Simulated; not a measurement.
# Direct or indirect: TiSO sheet (P3m1)

```xyz
3
Lattice="3.0949 0.0000 0.0000 4.6424 2.6803 0.0000 0.0000 0.0000 29.2499" Properties=species:S:1:pos:R:3 pbc="T T T"
Ti    0.0000    0.0000    9.7664
S     1.5475    0.8934    8.0764
O     1.5475    0.8934   10.6730
```

Method: PBE, independent particles, without spin-orbit coupling, line width 0.15 eV (Gaussian). The band structure gives a fundamental gap of 0.64 eV. The spectrum of vertical transitions near the edge:

| E (eV) | absorbance (%), E ∥ xy |
| --- | --- |
| 0.18 | 0.00 |
| 0.30 | 0.00 |
| 0.42 | 0.00 |
| 0.54 | 0.00 |
| 0.66 | 0.00 |
| 0.78 | 0.00 |
| 0.90 | 0.00 |
| 1.02 | 0.00 |
| 1.14 | 0.05 |
| 1.26 | 0.84 |
| 1.38 | 4.36 |
| 1.50 | 8.77 |
| 1.62 | 9.75 |
| 1.74 | 8.77 |
| 1.86 | 6.24 |
| 1.98 | 3.56 |
| 2.10 | 2.27 |
| 2.22 | 1.85 |
| 2.34 | 1.78 |
| 2.46 | 1.88 |
| 2.58 | 1.97 |
| 2.70 | 1.45 |

Problem. Is the gap direct or indirect, and about where do vertical transitions set in?

Solution. Indirect, by the band path, whose least direct gap is 1.42 eV. The curves fit this: they stay near zero above 0.64 eV and rise only from about 1.4 eV, though a forbidden direct transition would look alike. Lines are broadened by 0.15 eV, which spreads the edge, and phonons, which would give weak absorption from the fundamental gap up, are left out.

Note: cells built here by substitution need not match a known phase.

What the underlying runs cost (PBE, TiSO, 3 atoms, k-mesh 17×17×1, cutoff 420 eV), all on 4 threads of Intel Xeon 6975P-C (Granite Rapids), shared host:

| run | dense mesh | wall time |
| --- | --- | --- |
| cell relaxation | – | 17 s |
| SCF and bands | – | 4.2 s |
| SCF and optical response | 30×30×1 | 24 s |

[Logs are printed without paths, hosts, clocks, repeated set-up lines and the standing remarks that a program may print on its own settings, such as how far it seeks lower states.]
